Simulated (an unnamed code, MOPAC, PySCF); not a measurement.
Pair of molecules: FH2Sb (SMILES [F][SbH2]) (first 4 atoms) with FH2Sb (SMILES [F][SbH2]); geometry from B3LYP-D3(BJ)/def2-TZVP, rigid monomers moved along the line of their centres of mass till F1···Sb6 is 3.31 Å.
(charge 0, multiplicity 1):
```csv
atom,x (Å),y (Å),z (Å)
F,1.0039,-0.0292,0.9128
Sb,-0.7070,-0.0093,-0.0477
H,-1.1484,-1.5950,0.4409
H,0.0398,-0.6568,-1.4681
F,-0.8947,0.1060,3.2538
Sb,0.7816,-0.2586,4.2062
H,0.9016,-1.8759,3.6422
H,-0.0856,-0.8105,5.5983
```

Interaction energies are E(AB) − E(A) − E(B) at the monomers' geometry in the complex; basis-set methods are counterpoise corrected. Rows marked so take none.

Correlated levels freeze the cores. Filled d and f shells under p-block atoms count as core. CBS: X⁻³ extrapolation of the correlation energy, Hartree–Fock from the larger set. Rows in 3-21G, LANL2DZ, STO-3G carry no dispersion term and start afresh at each structure; the Pople sets are all-electron and without relativity. LANL2DZ brings its own core potentials from Na on. The state reached by AM1, PM3, PM6, PM7 isn't checked; PM7 holds dispersion and hydrogen-bond terms.

Programs: unnamed code (Gaussian orbitals); MOPAC for AM1, PM3, PM6, PM7 (differences of heats of formation); PySCF for 3-21G rows, LANL2DZ rows, STO-3G rows, the dispersion terms.  In def2 rows elements past Kr take small-core potentials, without spin–orbit coupling.

Other levels give for the interaction energy: PBE/def2-TZVPPD -4.22; B3LYP/def2-TZVPPD -3.95; B3LYP-D3(BJ)/def2-TZVPPD -6.71; wB97M-V/def2-TZVPPD -6.49; MP2/CBS(def2-SVPD, def2-TZVPPD) + ΔCCSD(T)/def2-SVPD -5.94 kcal/mol.

Q: What do these common cheap choices give for the same quantity: AM1, PM3, PM6, PM7, HF/STO-3G (no counterpoise), HF/3-21G (no counterpoise), B3LYP/3-21G (no counterpoise), B3LYP/LANL2DZ (no counterpoise)?

A: AM1 -1.90; PM3 -0.48; PM6 -5.23; PM7 -2.33; HF/STO-3G (no counterpoise) -2.04; HF/3-21G (no counterpoise) -13.29; B3LYP/3-21G (no counterpoise) -14.28; B3LYP/LANL2DZ (no counterpoise) -7.50 kcal/mol. They span -14.28 to -0.48 kcal/mol.

The unnamed code is a first-principles code.
